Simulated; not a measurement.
# Adatom or pyramid: how much does the gold tip matter?

The same molecule is bound to single adatoms on flat Au(111), or to the apex of four-atom pyramids. Does the conductance keep its value and the molecules their order?

**Method.** Plane waves with PAW datasets, PBE, no spin-orbit coupling. The bridge and the tips are relaxed, the rest of the electrodes held; T(E) comes from matching to semi-infinite leads, and G is the program's own average at 300 K. Faces are 3×3 cells. The error column is the largest term of the program's estimate.

The runs side by side:

```
                            molecule  G, adatom (G₀)  G, pyramid (G₀)  ratio  error terms (%)
                  (CH2)4, amine ends          0.0025           0.0027   0.94          187/364
    2,6-anthraquinone, thiolate ends          0.0085           0.0047    1.8           45/148
meta diethynylbenzene, thiolate ends           0.014           0.0072      2            46/36
                     4,4'-bipyridine            0.02            0.022   0.89           86/157
           1,4-phenylene, amine ends           0.026            0.017    1.5           41/134
       meta-phenylene, thiolate ends           0.038            0.019      2           35/314
    para-terphenylene, thiolate ends           0.058            0.034    1.7           60/317
    (CH2)4, direct metal-carbon ends            0.24             0.14    1.7           45/119
     4,4'-biphenylene, thiolate ends            0.30             0.12    2.5          102/210
       2,6-anthracene, thiolate ends            0.37             0.18    2.1            67/56
        1,4-phenylene, thiolate ends            0.54             0.28    1.9           29/331
para diethynylbenzene, thiolate ends            0.56             0.31    1.8            15/19
```

**Answer.** The adatom contact conducts better by over 10 % for 10 of 12 molecules and worse by over 10 % for 1; the two rankings correlate by 0.97, and the ratio lies between 0.89 (4,4'-bipyridine) and 2.5 (4,4'-biphenylene, thiolate ends), while the molecules themselves span 2.3 decades.

What the numbers leave out: One built geometry a row, whose anchor torsions and contact lengths can move G severalfold; rows with an error term over 50 % are rough, and junctions over 400 %, saturated chains with a gauche kink, phenylene ethynylenes twisted by over 30°, acetylide ends, chain electrodes and runs without the program's own G are left out. Semilocal functionals put frontier levels too near the Fermi level, so values are too high as a rule, most of all where a resonance reaches the Fermi level. Ratios under about 2 lie within the error terms of many rows, and the anchors' torsions and the apex distance differ between the two tips. Runs on some systems are kept out of this data set and are not in the table, so it may lack members of the series.

Wall times in the study that this comes from, which may hold more runs than are used here (SCF, transmission and DOS, PBE, k-mesh 4×4×1, cutoff 420 eV), on shared hosts:

| atoms | hardware | runs | wall time |
| --- | --- | --- | --- |
| 86 to 106 | 1 × NVIDIA GB200 (shared by up to 2 runs) with 16 threads of Arm Neoverse V2 | 6 | 3 to 7.6 min each |
| 86 to 121 | 1 × NVIDIA GB200 with 16 threads of Arm Neoverse V2 | 18 | 7.3 to 9.4 min each |

[Logs are printed without paths, hosts, clocks, repeated set-up lines and the standing remarks that a program may print on its own settings, such as how far it seeks lower states.]
